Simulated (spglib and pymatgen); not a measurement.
Space group Fm-3m (No. 225); a = 14.470 Å, b = 14.470 Å, c = 14.470 Å, α = 90.00°, β = 90.00°, γ = 90.00°

| atom | site | symmetry | x | y | z |
|---|---|---|---|---|---|
| Ce | 24e | 4m.m | 0.0000 | 0.0000 | 0.2037 |
| Mg | 32f | .3m | 0.1709 | 0.1709 | 0.1709 |
| Mg | 32f | .3m | 0.3790 | 0.3790 | 0.3790 |
| Mg | 24d | m.mm | 0.0000 | 0.2500 | 0.2500 |
| Mg | 4b | m-3m | 0.5000 | 0.5000 | 0.5000 |
| Si | 4a | m-3m | 0.0000 | 0.0000 | 0.0000 |

Q: Which reflections appear in the electron diffraction pattern down [110]?

A: one of each Friedel pair, out to 0.39 1/Å (kinematic intensities, thin crystal, no double diffraction; above 0.5 % of the strongest):

```
hkl      g (1/Å)  d (Å)  I (%)
-------  -------  -----  -----
1 -1 1     0.120  8.354    7.1
1 -1 -1    0.120  8.354    7.1
002        0.138  7.235    7.3
2 -2 0     0.195  5.116    1.1
2 -2 2     0.239  4.177     25
2 -2 -2    0.239  4.177     25
004        0.276  3.618     37
3 -3 1     0.301  3.320    8.6
3 -3 -1    0.301  3.320    8.6
2 -2 4     0.339  2.954     13
2 -2 -4    0.339  2.954     13
3 -3 3     0.359  2.785     61
3 -3 -3    0.359  2.785     61
1 -1 5     0.359  2.785     32
1 -1 -5    0.359  2.785     32
4 -4 0     0.391  2.558    100
```

Coordinates from mp-1192551 of the Materials Project (computed, not measured). Worked out with spglib and pymatgen to 0.01 Å.
